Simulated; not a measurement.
# Input and output of a self-consistent single point for SnP2O7 (P1, 40 atoms in the cell) (unnamed code)

Method of the run: PBEsol, default PAW files made with PBE (plane waves; the unnamed code).

Input as run:

Input for the unnamed code:
```yaml
crystal:
  lattice:
    - [8.25000000, 0.00000000, 0.00000000]
    - [0.00000000, 8.25000000, 0.00000000]
    - [0.00000000, 0.00000000, 8.25000000]
  atoms:
    - { symbol: Sn, position: [-0.00291600, 0.00431900, 0.00740900] }
    - { symbol: Sn, position: [0.50271000, -0.00745500, 0.50094300] }
    - { symbol: Sn, position: [0.49770700, 0.49984100, -0.00228000] }
    - { symbol: Sn, position: [-0.00144100, 0.49221000, 0.49939400] }
    - { symbol: P, position: [0.39017500, 0.39543200, 0.39476600] }
    - { symbol: P, position: [0.10102600, 0.60948400, 0.89188800] }
    - { symbol: P, position: [0.89460300, 0.10317400, 0.60199400] }
    - { symbol: P, position: [0.59934000, 0.90461100, 0.10800100] }
    - { symbol: P, position: [0.60491000, 0.60888200, 0.60209700] }
    - { symbol: P, position: [0.90611500, 0.39991900, 0.10608300] }
    - { symbol: P, position: [0.10190600, 0.90085300, 0.39039200] }
    - { symbol: P, position: [0.39230900, 0.11673000, 0.89142100] }
    - { symbol: O, position: [0.50589400, 0.49971700, 0.49458800] }
    - { symbol: O, position: [0.00596000, 0.49600800, -0.00690800] }
    - { symbol: O, position: [0.00030500, -0.00404600, 0.50307000] }
    - { symbol: O, position: [0.49781600, 0.00047500, -0.00015000] }
    - { symbol: O, position: [0.45114200, 0.22219900, 0.40760800] }
    - { symbol: O, position: [0.06649400, 0.77132200, 0.91350000] }
    - { symbol: O, position: [0.94019500, 0.27884900, 0.58359800] }
    - { symbol: O, position: [0.54536300, 0.72031000, 0.08835900] }
    - { symbol: O, position: [0.42030100, 0.43637000, 0.22477000] }
    - { symbol: O, position: [0.91398400, 0.05573600, 0.77166500] }
    - { symbol: O, position: [0.58725600, 0.94414900, 0.27331800] }
    - { symbol: O, position: [0.08080900, 0.54747600, 0.72403500] }
    - { symbol: O, position: [0.22396500, 0.40965600, 0.45775100] }
    - { symbol: O, position: [0.77902700, 0.91371500, 0.05079100] }
    - { symbol: O, position: [0.27334200, 0.59365200, 0.95301300] }
    - { symbol: O, position: [0.71795100, 0.08935800, 0.55872000] }
    - { symbol: O, position: [0.56188800, 0.77343800, 0.58831300] }
    - { symbol: O, position: [0.94576200, 0.22281900, 0.08354300] }
    - { symbol: O, position: [0.05343100, 0.73018500, 0.40681400] }
    - { symbol: O, position: [0.45032900, 0.27161000, 0.92037100] }
    - { symbol: O, position: [0.58075400, 0.55814700, 0.77494800] }
    - { symbol: O, position: [0.08923500, 0.94000300, 0.23567400] }
    - { symbol: O, position: [0.41472900, 0.05425500, 0.72817600] }
    - { symbol: O, position: [0.91376000, 0.45162900, 0.27450800] }
    - { symbol: O, position: [0.77466000, 0.58586200, 0.54886200] }
    - { symbol: O, position: [0.22258400, 0.07956300, 0.94561500] }
    - { symbol: O, position: [0.72565000, 0.41607100, 0.05367100] }
    - { symbol: O, position: [0.27097100, 0.91347300, 0.44966900] }
kpoints:
  mp_grid:
    grid: [2, 2, 2]
hamiltonian:
  xc: pbesol
  pseudopotentials:
    kind: paw
scf:
  occupations:
    method: cold
    width: 0.136
output:
  forces: true
  eigenvalues: true
  stress: true
```

Output (repeated stretches shortened):

```
WARN basis.ecutwfc = 420 eV, the default
WARN dft: RAYON_NUM_THREADS=1 ignored (pool sized by the plan → 1); use --threads N
Pseudopotentials: kind: paw
Pseudopotential: Sn, paw, valence charge 14
Pseudopotential: P, paw, valence charge 5
Pseudopotential: O, paw, valence charge 6
Crystal: 40 atoms, lattice volume = 561.516 Å³
Basis set: ecut = 420 eV, 11067 PW (Γ), exchange–correlation on 120×120×120 points (8 copies of the dense FFT grid, shifted against one another)
Bands: 172, of which v1, the nominal top of the filled ones, is band 132 counted from 1 (131 counted from 0)
Symmetry: 1 space group operations
Space group: P1 (ITA 1), of the structure as read, at distance tolerance 8.3e-5 Å
k-points: 8
PAW frozen core: Sn, regenerated for the run's functional, and the local potential with it
PAW frozen core: P, regenerated for the run's functional, and the local potential with it
PAW frozen core: O, regenerated for the run's functional, and the local potential with it
Initial density: superposition of atomic densities (neutral atoms: chi_scale 0, normalization atom), corrected by the library's trained network
Initial wavefunctions: pseudopotential atomic-orbital guess
Eigensolver: davidson
Functional: x = pbesol(κ = 0.804, μ = 0.12345679012345678), c = pbesol(β = 0.046)
SCF iter   1: F=—  HF=-45427.424874 eV  |F-HF|=—  |Δ(HF+E_count)|=         —  Δρ=1.21e-2  dr2=5.94e-1  ethr=1.77e-3  ⟨swp⟩=7.1  Hψ=6781  notcnv=0  defer=190
all-band conjugate gradients solve this SCF's bands
preconditioner: auto → Resta (q_TF=auto, 2.406 Å⁻¹)
SCF iter   2: F=—  HF=-45427.265126 eV  |F-HF|=—  |Δ(HF+E_count)|=   1.60e-1  S|Δr|=    0.00e0  Δρ=1.99e-3  dr2=1.07e-2  ethr=2.25e-4  ⟨swp⟩=2.0  Hψ=2224  notcnv=0  defer=257
SCF iter   3: F=—  HF=-45427.265813 eV  |F-HF|=—  |Δ(HF+E_count)|=   6.87e-4  S|Δr|=    0.00e0  Δρ=8.29e-4  dr2=2.22e-3  ethr=4.07e-6  ⟨swp⟩=3.1  Hψ=2220  notcnv=0  defer=257
SCF iter   4: F=—  HF=-45427.266826 eV  |F-HF|=—  |Δ(HF+E_count)|=   1.01e-3  S|Δr|=    0.00e0  Δρ=4.43e-4  dr2=7.35e-4  ethr=8.42e-7  ⟨swp⟩=2.0  Hψ=1760  notcnv=0  defer=257
SCF iter   5: F=—  HF=-45427.266891 eV  |F-HF|=—  |Δ(HF+E_count)|=   6.51e-5  S|Δr|=    0.00e0  Δρ=9.13e-5  dr2=4.00e-5  ethr=2.79e-7  ⟨swp⟩=2.4  Hψ=2179  notcnv=0  defer=257
SCF iter   6: F=—  HF=-45427.266485 eV  |F-HF|=—  |Δ(HF+E_count)|=   4.06e-4  S|Δr|=    0.00e0  Δρ=3.00e-5  dr2=5.04e-6  ethr=1.51e-8  ⟨swp⟩=3.0  Hψ=1783  notcnv=0  defer=257
SCF iter   7: F=—  HF=-45427.266488 eV  |F-HF|=—  |Δ(HF+E_count)|=   3.11e-6  S|Δr|=    0.00e0  Δρ=1.26e-5  dr2=9.76e-7  ethr=1.91e-9  ⟨swp⟩=2.1  Hψ=1769  notcnv=0  defer=257
SCF iter   8: F=-45427.266489 eV  HF=-45427.266489 eV  |F-HF|=1.11e-7  |Δ(HF+E_count)|=   8.74e-7  S|Δr|=    0.00e0  Δρ=3.36e-6  dr2=8.60e-8  ethr=3.79e-11  ⟨swp⟩=19.0  Hψ=11067  notcnv=0
SCF 1 converged in 8 iterations: F = -45427.266489 eV  dr2 = 8.60e-8
SCF converged after 8 iterations
Stability not checked (fill_not_monotonic)
Free energy (F): -45427.266489 eV
Harris-Foulkes:  -45427.266489 eV  (|F-HF|=1.11e-7)
Internal energy: -45427.266489 eV  (E = F + TS)
E sigma→0 (E₀):  -45427.266489 eV
Fermi energy:    5.002577 eV
Step filling:    the computed levels leave a gap of 3.1639 eV = 23.3 smearing widths
--- Per-component energies (eV) ---
  E_band       = -1695.427554
  E_kinetic    = 6417.162509
  E_local      = -20993.134926  (includes V_loc(G=0)·N_el)
  E_nonlocal   = 1517.242997
  E_hartree    = 8737.427747
  E_xc         = -4049.139415
  E_vxc        = -3499.790683  (∫ρ·V_xc dr)
  E_paw        = -25053.904971  (= ΣΔE_a)
  E_vpaw       = -2611.828625  (= ΣTr[D̂ρ^β])
  E_aug_tail   = 0.072178  (compensation charges beyond the density's cutoff)
  E_ewald      = -12005.488796
  E_core_change = 2.496189  (= ΣΔE_core)
  E_smearing   = 0.000000  (= −TS)
  E_closure    = 0.000000  (closes the sum)
  Σ components = -45427.266489   (vs F -45427.266489, Δ=0.00e0)
--- Forces (eV/Å), atoms counted from 1 ---
  atom   1  Sn     0.57983500    -1.08290183    -1.37004636
  atom   2  Sn    -1.41049872     1.33837275    -0.05617280
  atom   3  Sn     0.46772571     1.14153712     0.45987019
  atom   4  Sn    -0.11902511     2.64321036     0.04233139
  atom   5  P      1.41506520    -3.03768667    -0.42120443
  atom   6  P      5.69130616    -4.74128311    -2.89803994
   [... 29 lines left out ...]
  atom  36  O      1.02463284     0.94619852     2.99185860
  atom  37  O      2.70048703    -0.51754710    -0.66067957
  atom  38  O     -1.52982027     0.24800443     0.71429323
  atom  39  O      0.49071931     0.16713979    -0.19990960
  atom  40  O      3.82669684     0.85013720     1.41570986
  max |Σ_I F_I| component: 9.61e-5 eV/Å
--- Stress (GPa, compression-positive) ---
        6.912278      -0.649529      -0.680485
       -0.649528      15.192132      -0.326066
       -0.680487      -0.326065      18.574212
  P = ⅓ Tr σ = 13.5595 GPa (135.595 kbar)
  The stress holds the Pulay correction. Without it, at fixed plane waves, as pw.x and ABINIT print it: P = 12.8871 GPa
--- Band table (eV; the first three rows and the last of 8) ---
  k-point 0: bands = ["-19.4193", "-19.4107", "-18.9743", "-18.8221", "-17.9850", "-17.9540", "-17.8265", "-17.7759", "-17.7471", "-17.6773", "-17.5817", "-17.5200", "-17.3636", "-17.3275", "-17.3167", "-17.2900", "-17.2787", "-17.2413", "-17.2052", [...]
  k-point 1: bands = ["-19.4032", "-19.3921", "-18.9416", "-18.8030", "-18.1348", "-18.0191", "-17.9750", "-17.9155", "-17.7821", "-17.6467", "-17.5755", "-17.4826", "-17.3515", "-17.3249", "-17.2938", "-17.2900", "-17.1604", "-17.1102", "-17.1066", [...]
  k-point 2: bands = ["-19.4039", "-19.3980", "-18.9514", "-18.7898", "-18.1191", "-17.9968", "-17.9357", "-17.8828", "-17.8235", "-17.6951", "-17.6648", "-17.4221", "-17.3231", "-17.3153", "-17.2913", "-17.2896", "-17.1460", "-17.1176", "-17.0986", [...]
  k-point 7: bands = ["-19.3781", "-19.3701", "-18.8857", "-18.7325", "-18.2243", "-18.2086", "-18.0838", "-18.0226", "-17.8240", "-17.7668", "-17.6300", "-17.4543", "-17.3247", "-17.2928", "-17.2909", "-17.2151", "-17.1112", "-17.0990", "-17.0770", [...]
```

The run converged in 8 iterations.

The starting cell comes from a database of published, mostly measured structures (it also holds non-ambient and calculated ones), without a prior relaxation at this level. Its atoms were displaced at random from the sites of space group no. 205. With a pressure of about 14 GPa the cell is away from its equilibrium volume at this level. Forces in this geometry exceed 1 eV/Å. The unnamed code's pressure includes its estimate of the finite-basis (Pulay) stress. Without the estimate this run gives 12.89 GPa.

Cost on one core of a shared machine: roughly 60 s.
